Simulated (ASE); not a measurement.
GaN (wurtzite), cell Ga48N48, with the crystal as the starting point [in the run: it stayed crystalline; mean temperature 304 K (target 300 K)]; MD at a mean temperature of 304 K and a mean pressure of -0.1 GPa, 4.5 ps sampled (in preparation the cell's angles were held).

Nuclei are classical, so zero-point motion is missing.

Question: What coordination of Ga (bonds up to Ga-N 2.58 Å); first peak of g(Ga-N); first peak of g(Ga-Ga); volume per atom does ASE with the machine-learned potential CHGNet 0.3.0 give?

Answer: 
- coordination of Ga (bonds up to Ga-N 2.58 Å) = 4.00 (4-fold 100 %)
- first peak of g(Ga-N) = 1.97 Å, height 12.7
- first peak of g(Ga-Ga) = 3.22 Å, height 10.1
- volume per atom = 11.8 Å³
